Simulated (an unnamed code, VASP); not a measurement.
# Cross-check of ZrSi2AsP5 (ZrSi2P4 under honeycomb PAs, AA) between VASP and the unnamed code

One calculation is typed for both programs; each brings its own data sets. How far apart do they land? Of the first pair: The structure shown is the start of the unnamed-code relaxation below; VASP solves that cell, so the two are compared at the walk's first step.

Method: plane waves, with VASP 6.6.1 beside it; PBE with D3(BJ), in the unnamed code.

### 1. Starting point

The cell holds 9 atoms: 5 P, 2 Si, 1 Zr and 1 As. Its edges and angles: a = 3.460 Å, b = 3.460 Å, c = 57.608 Å, α = 90.0°, β = 90.0°, γ = 120.0°. Vacuum lies along c.

### 2. The unnamed code: relaxation, PBE with D3(BJ)

The unnamed code runs on its default PAW (the set named soft_2) files.

The two programs are compared at the cell with which this relaxation starts, whose forces are those of its first step.

input.yaml

```yaml
crystal:
  lattice:
    - [3.46, 0.0, 0.0]
    - [-1.73, 2.9964478971, 0.0]
    - [0.0, 0.0, 57.6075290542]
  atoms:
    - { symbol: P, position: [0.0, 0.0, 0.3844983523] }
    - { symbol: Si, position: [0.3333333333, 0.6666666667, 0.3956850452] }
    - { symbol: P, position: [0.3333333333, 0.6666666667, 0.432312202] }
    - { symbol: Zr, position: [0.0, 0.0, 0.461636959] }
    - { symbol: P, position: [0.3333333333, 0.6666666667, 0.4909617159] }
    - { symbol: Si, position: [0.3333333333, 0.6666666667, 0.5275888727] }
    - { symbol: P, position: [0.0, 0.0, 0.5387755657] }
    - { symbol: As, position: [0.6666666667, 0.3333333333, 0.5925879762] }
    - { symbol: P, position: [0.3333333333, 0.6666666667, 0.6155016477] }
  periodic: [true, true, false]
kpoints:
  mp_grid: { grid: [12, 12, 1] }
hamiltonian:
  xc: pbe
  dispersion: d3bj
scf:
  occupations: { method: fermi_dirac, width: 0.05 }
  convergence: { dr2_threshold: 1.0e-09 }
relax:
  f_tol: 0.004
  max_steps: 90
  cell: {}
output:
  write_potential: true
  write_density: true
  volumetric_format: npy
```

Command:

```bash
dft run input.yaml --threads 4 --pin off --max-ram 6144MiB --backend cpu --events-out ev --progress --plain --runs-dir out
```

Numbers of over 12 decimals in the logs are rounded to 6 here.

The log of the run:

```text
Warning: relax.cell: scf.convergence.dr2_threshold = 1e-9 eV is looser than the 1.65672353211e-10 eV advised for a relaxation that steers and ends on the stress (1e-10 eV for each atom of the cell: 9, times the square of relax.cell.stress_2d_tol = 0.05 N/m over 23.3 Å (the atoms' height at the walk's start and 5 Å past either face), 2.145e-2 GPa, over a crystal's default 0.05). What an SCF threshold leaves in a stress goes as its square root, and in the free energy as the threshold itself, and one threshold admits the most on a small cell: [figures from the program's tests cut] Set scf.convergence.dr2_threshold to 1.65672353211e-10 eV or tighter. [rest of the remark cut]
Engine: dft, x86_64-unknown-linux-gnu
Pseudopotentials: kind: paw
Pseudopotential: P, paw, valence charge 5, recommended cutoff 420 eV (normal), P.paw
Pseudopotential: Si, paw, valence charge 4, recommended cutoff 420 eV (normal), Si.paw
Pseudopotential: Zr, paw, valence charge 12, recommended cutoff 420 eV (normal), Zr.paw
Pseudopotential: As, paw, valence charge 15, recommended cutoff 420 eV (normal), As.paw
Functional definition: PBE
  parameter kappa = 0.804
  parameter beta = 0.066725
  exchange = pbe_x(kappa = kappa, mu = beta*pi^2/3)
  correlation = pbe_c(beta = beta)
Crystal: 9 atoms, lattice volume = 597.258 Å³
Basis set: ecut = 420 eV, 11611 PW (Γ), exchange–correlation on 48×48×800 points (8 copies of the dense FFT grid, shifted against one another)
Bands: 39, of which v1, the nominal top of the filled ones, is band 30 counted from 1 (29 counted from 0)
Symmetry: 6 space group operations
Space group: P3m1 (ITA 156), of the structure as read, at distance tolerance 8.4e-5 Å
k-points: 19 of 144 (time reversal used)
Non-local potential: P, projectors of the file, l = 0: 2, l = 1: 2, l = 2: 2
Non-local potential: Si, projectors of the file, l = 0: 2, l = 1: 2, l = 2: 2
Non-local potential: Zr, projectors of the file, l = 0: 3, l = 1: 2, l = 2: 2, l = 3: 2
Non-local potential: As, projectors of the file, l = 0: 2, l = 1: 2, l = 2: 3, l = 3: 1
PAW form: soft (Blöchl's): semilocal exchange-correlation on the pseudo side does not see the compensation charge
PAW one-centre angular grid: P, 110 points (default); XC on 64 Gauss nodes
PAW one-centre angular grid: Si, 110 points (default); XC on 64 Gauss nodes
PAW one-centre angular grid: Zr, 590 points (default); XC on 64 Gauss nodes
PAW one-centre angular grid: As, 590 points (default); XC on 64 Gauss nodes
Initial density: superposition of atomic densities (neutral atoms: chi_scale 0, normalization atom), corrected by the library's trained network
Initial wavefunctions: pseudopotential atomic-orbital guess
Functional: x = pbe(κ = 0.804, μ = 0.219515), c = pbe(β = 0.066725)
SCF iter   1: F=—  HF=-14093.627345 eV  |F-HF|=—  |Δ(HF+E_count)|=         —  Δρ=3.63e-3  dr2=9.74e-1  ethr=1.77e-3  ⟨swp⟩=13.8  Hψ=5825  notcnv=0  defer=10
preconditioner: auto → LDOS  [metal: Δε(μ)=0.052 eV  Ē_g=8.247 eV  σ=0.050 eV  W_gap=0.24  n_scr=34 (ndim 8)  ℏωp=9.8 eV  f_vac=0.698  D(μ)=2.26/eV (n_scr^D=14)  β→1.0]
SCF iter   2: F=—  HF=-14094.557684 eV  |F-HF|=—  |Δ(HF+E_count)|=   9.30e-1  Δρ=1.31e-2  dr2=5.60e1  ethr=1.62e-3  ⟨swp⟩=5.2  Hψ=1539  notcnv=0  defer=43  recentre
SCF iter   3: F=—  HF=-14093.580395 eV  |F-HF|=—  |Δ(HF+E_count)|=   9.77e-1  Δρ=2.42e-3  dr2=4.88e-1  ethr=1.62e-3  ⟨swp⟩=4.8  Hψ=1515  notcnv=0  defer=26
SCF iter   4: F=—  HF=-14093.533442 eV  |F-HF|=—  |Δ(HF+E_count)|=   4.70e-2  Δρ=1.07e-3  dr2=7.77e-2  ethr=8.14e-4  ⟨swp⟩=3.5  Hψ=1153  notcnv=0  defer=35
SCF iter   5: F=—  HF=-14093.530666 eV  |F-HF|=—  |Δ(HF+E_count)|=   2.78e-3  Δρ=5.95e-4  dr2=3.98e-2  ethr=1.29e-4  ⟨swp⟩=3.5  Hψ=1311  notcnv=0  defer=37
SCF iter   6: F=—  HF=-14093.529045 eV  |F-HF|=—  |Δ(HF+E_count)|=   1.62e-3  Δρ=3.71e-4  dr2=2.56e-2  ethr=6.63e-5  ⟨swp⟩=2.2  Hψ=992  notcnv=0  defer=37
SCF iter   7: F=—  HF=-14093.529174 eV  |F-HF|=—  |Δ(HF+E_count)|=   1.28e-4  Δρ=2.20e-4  dr2=1.51e-2  ethr=4.27e-5  ⟨swp⟩=1.2  Hψ=709  notcnv=0  defer=37
SCF iter   8: F=—  HF=-14093.528743 eV  |F-HF|=—  |Δ(HF+E_count)|=   4.31e-4  Δρ=1.79e-4  dr2=1.23e-2  ethr=2.52e-5  ⟨swp⟩=1.2  Hψ=726  notcnv=0  defer=37
SCF iter   9: F=—  HF=-14093.528739 eV  |F-HF|=—  |Δ(HF+E_count)|=   4.16e-6  Δρ=1.65e-4  dr2=1.16e-2  ethr=2.06e-5  ⟨swp⟩=1.1  Hψ=705  notcnv=0  defer=37
[...]
iter 1 solved again at ethr=2.12e-7 eV; its pass at ethr=3.10e-3 eV (dr2=1.27e-4 eV) is discarded
SCF iter   1: F=—  HF=-14095.495099 eV  |F-HF|=—  |Δ(HF+E_count)|=         —  Δρ=1.09e-6  dr2=6.94e-9  ethr=2.12e-7  ⟨swp⟩=5.5  Hψ=8886  notcnv=0
eigensolver tolerance schedule: the retry pair's looser diagonalisation over-reported the residual by 18295.45 of it (diagonalisation noise at an unbounded share of the residual, at the tolerance the schedule requests for it); recorded, not acted on — ethr = c·dr2/N_el stays at c = 1.0e-1
preconditioner: auto → LDOS  [metal: Δε(μ)=0.160 eV  Ē_g=7.955 eV  σ=0.050 eV  W_gap=0.50  n_scr=32 (ndim 8)  ℏωp=9.5 eV  f_vac=0.705  D(μ)=1.22/eV (n_scr^D=10)  β→1.0]
SCF iter   2: F=—  HF=-14095.495004 eV  |F-HF|=—  |Δ(HF+E_count)|=   9.48e-5  Δρ=1.25e-6  dr2=3.10e-8  ethr=1.16e-11  ⟨swp⟩=6.1  Hψ=3241  notcnv=0
SCF iter   3: F=—  HF=-14095.495004 eV  |F-HF|=—  |Δ(HF+E_count)|=   3.12e-9  Δρ=6.18e-7  dr2=2.00e-9  ethr=1.16e-11  ⟨swp⟩=2.5  Hψ=1372  notcnv=0
SCF iter   4: F=—  HF=-14095.495004 eV  |F-HF|=—  |Δ(HF+E_count)|=   1.63e-7  Δρ=4.15e-7  dr2=1.41e-9  ethr=3.34e-12  ⟨swp⟩=2.6  Hψ=1111  notcnv=0
SCF iter   5: F=-14095.495004 eV  HF=-14095.495004 eV  |F-HF|=3.79e-8  |Δ(HF+E_count)|=   1.26e-7  Δρ=1.84e-7  dr2=2.63e-10  ethr=1.67e-12  ⟨swp⟩=16.2  Hψ=6170  notcnv=0
SCF 13 converged in 5 iterations: F = -14095.495004 eV  dr2 = 2.63e-10
relax step  13: F+E_penalty+E_count = -14095.49500425 eV  Δ(F+E_penalty+E_count) = -1.236e-5 eV  max|allowed force component| = 2.167e-4 eV/Å  Δτ_max = 0.0000 Å  P = +0.005 N/m  Ω = 640.605 Å³  fix = [c, alpha, beta]  reactions: c +0.000 N/m  stress off target by 4.67e-3 N/m on what of the cell is left free  SCF on the basis re-selected at this cell (its energy is not comparable with the rows above)  (5 SCF iters)
basis re-selected at this cell: Δ(F+E_penalty+E_count) = -1.236e-5 eV, ΔP = +0.000 N/m vs the last step (what re-selecting the basis moved, of the pressure what is left beyond the Pulay correction that the steps carried, after the strain that the cell walked since its last selection, with what the two solves' SCF thresholds leave and, on support functions, any second-order correction that the steps lacked; it is no m [...]
WARN: The output density's exchange-correlation potential varies sharply where the density is thin. Do not read a vacuum level from v_tot or v_xc, or from such a field of the output density. On a cell that repeats whose density bears no net charge and no dipole along the vacuum's axis use v_es (v_loc + v_h of the components); under efield.dipole_correction with no amplitude use v_es + v_field, which holds any externa [...]
SCF converged after 5 iterations
Free energy (F): -14095.495004 eV
Harris-Foulkes:  -14095.495004 eV  (|F-HF|=3.79e-8)
Internal energy: -14095.483269 eV  (E = F + TS)
E sigma→0 (E₀):  -14095.489136 eV
Entropy (-TS):   -0.011736 eV (-1.304 meV/atom)
Fermi energy:    -5.172176 eV
--- Per-component energies (eV) ---
  E_band       = -1159.335517
  E_kinetic    = 871.786155
  E_local      = -281645.585790  (includes V_loc(G=0)·N_el)
  E_nonlocal   = -369.968291
  E_hartree    = 140272.210502
  E_xc         = -660.411666
  E_vxc        = -669.631140  (∫ρ·V_xc dr)
  E_paw        = -8661.114635  (= ΣΔE_a)
  E_vpaw       = 109.644820  (= ΣTr[D̂ρ^β])
  E_aug_tail   = 0.000061  (compensation charges beyond the density's cutoff)
  E_ewald      = 136100.746964
  E_disp       = -3.146569  (pairwise vdW)
  E_smearing   = -0.011736  (= −TS)
  E_closure    = -0.000000  (closes the sum)
  Σ components = -14095.495004   (vs F -14095.495004, Δ=0.00e0)
--- Forces (eV/Å), atoms counted from 1 ---
  atom   1  P     -0.00000000    -0.00000000     0.00004134
  atom   2  Si     0.00000000     0.00000000     0.00005623
  atom   3  P     -0.00000000    -0.00000000     0.00006604
  atom   4  Zr    -0.00000000    -0.00000000     0.00005884
  atom   5  P     -0.00000000    -0.00000000    -0.00008041
  atom   6  Si     0.00000000     0.00000000    -0.00001875
  atom   7  P     -0.00000000    -0.00000000     0.00009437
  atom   8  As    -0.00000000    -0.00000000    -0.00021622
  atom   9  P     -0.00000000    -0.00000000     0.00000241
  max |Σ_I F_I| component: 3.87e-6 eV/Å
--- 2D stress c σ (N/m, compression-positive) ---
        0.004668       0.000000      -0.000000
        0.000000       0.004668       0.000000
       -0.000000       0.000000       0.000000
  P = ½ c Tr σ = 0.0047 N/m
--- Band table (eV; the first three rows and the last of 19) ---
  k-point 0: bands = [... 26 lower, -6.3845, -5.3280, -5.3280, -5.1629, -4.6340, -3.5264, -3.3180, -3.3180, ... 5 higher]
  k-point 1: bands = [... 26 lower, -6.3706, -5.5156, -5.4592, -5.0054, -4.4924, -3.6279, -3.0941, -2.9068, ... 5 higher]
  k-point 2: bands = [... 26 lower, -6.1869, -6.0087, -5.7757, -5.3239, -4.7215, -3.5979, -3.0354, -2.9717, ... 5 higher]
  k-point 18: bands = [... 26 lower, -7.7679, -7.6021, -6.9024, -5.8928, -4.0002, -3.3819, -3.1122, -2.8554, ... 5 higher]
  the weakly bound empty levels are not read free of the cell's end (no_gap_told)
--- Relaxed structure (11 steps of the walk, 11 accepted, 2 SCFs on fresh bases) ---
  F+E_penalty+E_count = -14095.49500425 eV   max|allowed force component| = 2.167e-4 eV/Å   (the final SCF, on the basis selected at the relaxed cell)
  cell:  # Å, volume = 640.6051 Å³
    - [3.583358, 0, 0]
    - [-1.791679, 3.103279, 0]
    - [0, 0, 57.6075290542]
  atoms:
    - { symbol: P, position: [-9.140088563625816e-17, 1.4391779949443e-17, 0.381524] }
    - { symbol: Si, position: [0.333333, 0.666667, 0.398502] }
    - { symbol: P, position: [0.333333, 0.666667, 0.437203] }
    - { symbol: Zr, position: [-7.516314280804259e-17, 1.4391779949443003e-17, 0.463934] }
    - { symbol: P, position: [0.333333, 0.666667, 0.491165] }
    - { symbol: Si, position: [0.333333, 0.666667, 0.529241] }
    - { symbol: P, position: [-5.863454017602618e-17, 1.4391779949443e-17, 0.546437] }
    - { symbol: As, position: [0.666667, 0.333333, 0.584936] }
    - { symbol: P, position: [0.333333, 0.666667, 0.606606] }
```

It took 89 s on 4 threads of Intel Xeon 6975P-C (Granite Rapids), shared host; peak memory 1.3 GiB.

Reading the cycles: dr2 is the Hartree energy of the density residual (eV), the measure of convergence; HF is the Harris–Foulkes estimate of the energy, which meets the free energy F at convergence.

(Part 1 of 2 ends here.)

[Lines on the potential files, build, host, timing and source positions are cut from VASP's logs without a mark.]

[Logs are printed without paths, hosts, clocks, repeated set-up lines and the standing remarks that a program may print on its own settings, such as how far it seeks lower states.]

[Hosts, paths, dates, database ids (printed as entryN), source tags and the programs' standing remarks are cut or masked in the printed files.]

[VASP runs that did not converge can be left out without a line of their own.]
